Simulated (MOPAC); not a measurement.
Input file for MOPAC: PM6 on CH6AsNO (a complex), monomers drawn apart or pushed together.

```
PM6 1SCF PRECISE CHARGE=0 THREADS=1
CH6AsNO

As    -0.02392984 1    -0.11654926 1     0.02465880 1
H     -0.03194475 1     1.40128088 1     0.02419695 1
H     -0.13699291 1    -0.20692804 1    -1.49649197 1
H      1.49145075 1    -0.20073349 1     0.00587807 1
N     -0.48467048 1    -0.63268830 1     5.82009407 1
C      0.47992791 1     0.28204876 1     6.06660404 1
O      1.10080485 1     0.88471529 1     5.21641858 1
H     -0.72617163 1    -0.84799110 1     4.86316801 1
H     -0.96318676 1    -1.09669975 1     6.57138574 1
H      0.65717063 1     0.43546773 1     7.14653577 1
```

The log:

```
*******************************************************************************
 **                                                                           **
 **                              MOPAC v23.2.5                                **
 **                                                                           **
 *******************************************************************************
 ** MOPAC's Digital Object Identifier: https://doi.org/10.5281/zenodo.6511958 **
 **                                                                           **
 ** Please cite the open-source release paper for use of this MOPAC version:  **
 ** J. E. Moussa and J. J. P. Stewart (2026)                                  **
 ** MOPAC: An open-source semiempirical molecular orbital program             **
 ** J. Open Source Softw., 11(119), 8025, https://doi.org/10.21105/joss.08025 **
 *******************************************************************************

                              PM6 CALCULATION RESULTS

 *******************************************************************************
 *  PM6        - The PM6 Hamiltonian to be used
 *
 *
 *
 *                 CHARGE ON SYSTEM = 0
 *
 *
 *
 *  PRECISE    - TIGHTER CRITERIA TO BE USED
 *  1SCF       - DO 1 SCF AND THEN STOP
 *  THREADS=1  - MULTI-THREADING NOT USED
 *  T=         - A TIME OF 172800.0 SECONDS REQUESTED
 *  DUMP=N     - RESTART FILE WRITTEN EVERY 7200.0 SECONDS REQUESTED
 *******************************************************************************
PM6 1SCF PRECISE CHARGE=0 THREADS=1
 CH6AsNO

   ATOM   CHEMICAL          X               Y               Z
  NUMBER   SYMBOL      (ANGSTROMS)     (ANGSTROMS)     (ANGSTROMS)

     1      As         -0.02392984  *  -0.11654926  *   0.02465880  *
     2       H         -0.03194475  *   1.40128088  *   0.02419695  *
     3       H         -0.13699291  *  -0.20692804  *  -1.49649197  *
     4       H          1.49145075  *  -0.20073349  *   0.00587807  *
     5       N         -0.48467048  *  -0.63268830  *   5.82009407  *
     6       C          0.47992791  *   0.28204876  *   6.06660404  *
     7       O          1.10080485  *   0.88471529  *   5.21641858  *
     8       H         -0.72617163  *  -0.84799110  *   4.86316801  *
     9       H         -0.96318676  *  -1.09669975  *   6.57138574  *
    10       H          0.65717063  *   0.43546773  *   7.14653577  *



          CARTESIAN COORDINATES

    NO.       ATOM           X           Y           Z

     1        As         -0.0239     -0.1165      0.0247
     2         H         -0.0319      1.4013      0.0242
     3         H         -0.1370     -0.2069     -1.4965
     4         H          1.4915     -0.2007      0.0059
     5         N         -0.4847     -0.6327      5.8201
     6         C          0.4799      0.2820      6.0666
     7         O          1.1008      0.8847      5.2164
     8         H         -0.7262     -0.8480      4.8632
     9         H         -0.9632     -1.0967      6.5714
    10         H          0.6572      0.4355      7.1465

 General Reference for PM6:
 "Optimization of Parameters for Semiempirical Methods V: Modification of NDDO Approximations
 and Application to 70 Elements", J. J. P. Stewart, J. Mol. Mod., 13, 1173-1213 (2007)
 URL: https://link.springer.com/article/10.1007/s00894-007-0233-4

           Empirical Formula: C H6 N O As  =    10 atoms



      MOLECULAR POINT GROUP   :   Cs


      RHF CALCULATION, NO. OF DOUBLY OCCUPIED LEVELS = 13


 -------------------------------------------------------------------------------
 PM6 1SCF PRECISE CHARGE=0 THREADS=1
 CH6AsNO



     1SCF WAS SPECIFIED, SO BFGS WAS NOT USED
     SCF FIELD WAS ACHIEVED


                              PM6 CALCULATION
                                                       MOPAC v23.2.5 Linux




          FINAL HEAT OF FORMATION =        -27.18893 KCAL/MOL =    -113.75849 KJ/MOL


          COSMO AREA              =        142.89 SQUARE ANGSTROMS
          COSMO VOLUME            =        111.12 CUBIC ANGSTROMS

          IONIZATION POTENTIAL    =          9.595532 EV
          HOMO LUMO ENERGIES (EV) =         -9.596  0.991
          NO. OF FILLED LEVELS    =         13
          MOLECULAR WEIGHT        =        122.9861         POINT GROUP:  Cs

          MOLECULAR DIMENSIONS (Angstroms)

            Atom       Atom       Distance
            H    10    H     3     8.70318
            H     9    H     2     3.33582
            H     2    H     4     2.08550


          SCF CALCULATIONS        =          1





   ATOM   CHEMICAL          X               Y               Z
  NUMBER   SYMBOL      (ANGSTROMS)     (ANGSTROMS)     (ANGSTROMS)

     1      As         -0.02392984  *  -0.11654926  *   0.02465880  *
     2       H         -0.03194475  *   1.40128088  *   0.02419695  *
     3       H         -0.13699291  *  -0.20692804  *  -1.49649197  *
     4       H          1.49145075  *  -0.20073349  *   0.00587807  *
     5       N         -0.48467048  *  -0.63268830  *   5.82009407  *
     6       C          0.47992791  *   0.28204876  *   6.06660404  *
     7       O          1.10080485  *   0.88471529  *   5.21641858  *
     8       H         -0.72617163  *  -0.84799110  *   4.86316801  *
     9       H         -0.96318676  *  -1.09669975  *   6.57138574  *
    10       H          0.65717063  *   0.43546773  *   7.14653577  *

                             CARTESIAN COORDINATES

   1   As       -0.023929840    -0.116549260     0.024658800
   2    H       -0.031944750     1.401280880     0.024196950
   3    H       -0.136992910    -0.206928040    -1.496491970
   4    H        1.491450750    -0.200733490     0.005878070
   5    N       -0.484670480    -0.632688300     5.820094070
   6    C        0.479927910     0.282048760     6.066604040
   7    O        1.100804850     0.884715290     5.216418580
   8    H       -0.726171630    -0.847991100     4.863168010
   9    H       -0.963186760    -1.096699750     6.571385740
  10    H        0.657170630     0.435467730     7.146535770


           Empirical Formula: C H6 N O As  =    10 atoms



      MOLECULAR POINT GROUP   :   Cs


                  EIGENVALUES
 -33.34040 -30.82855 -22.82125 -19.25377 -17.42337 -16.86972 -15.09931 -14.41510
 -12.04038 -12.01492 -10.73124 -10.57162  -9.59553   0.99066   2.19239   3.79166
   3.83429   3.89690   4.29938   4.53197   5.41475   6.45413  55.05349  55.05416
  55.13314  55.21576  55.24242


              NET ATOMIC CHARGES AND DIPOLE CONTRIBUTIONS

  ATOM NO.   TYPE          CHARGE      No. of ELECS.   s-Pop       p-Pop       d-Pop
    1         As           0.124865        4.8751     1.73551     3.13061     0.00901
    2          H          -0.039093        1.0391     1.03909
    3          H          -0.046694        1.0467     1.04669
    4          H          -0.039077        1.0391     1.03908
    5          N          -0.566757        5.5668     1.47295     4.09380
    6          C           0.453816        3.5462     1.08863     2.45756
    7          O          -0.531566        6.5316     1.85160     4.67996
    8          H           0.272479        0.7275     0.72752
    9          H           0.268580        0.7314     0.73142
   10          H           0.103447        0.8966     0.89655
 DIPOLE           X         Y         Z       TOTAL
 POINT-CHG.    -2.569    -2.479     2.799     4.537
 HYBRID         0.415     0.409    -0.993     1.152
 SUM           -2.154    -2.070     1.806     3.491


          ATOMIC ORBITAL ELECTRON POPULATIONS

     Atom    s        px        py        pz      x^2-y^2     xz        z^2       yz        xy
    1 As   1.73551   1.04374   1.03788   1.04899   0.00441   0.00006   0.00447   0.00004   0.00003
    2  H   1.03909
    3  H   1.04669
    4  H   1.03908
    5  N   1.47295   1.43365   1.46288   1.19728
    6  C   1.08863   0.75764   0.75400   0.94592
    7  O   1.85160   1.54078   1.53477   1.60441
    8  H   0.72752
    9  H   0.73142
   10  H   0.89655

 **********************
 *                    *
 * JOB ENDED NORMALLY *
 *                    *
 **********************




 == MOPAC DONE ==
```

The run finished.

Cost: very roughly 0.03 core-seconds.
